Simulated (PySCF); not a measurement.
Method: B3LYP-D3(BJ)/def2-TZVP // PBE0-D3(BJ)/def2-TZVP run with PySCF. Isolated molecules, 0 K electronic values unless said otherwise. B3LYP has the VWN-RPA correlation part, as in Gaussian. 

Reference species (SMILES): `[AlH2]` (neutral, multiplicity 2).

- dipole moment: 0.50 D

Changed species: `[F][Al][F]` (radical fragment; the reference has radical fragment).

Q: Predict the effect on the dipole moment.

A: the dipole moment rises by 1.37 D, to 1.87 D.
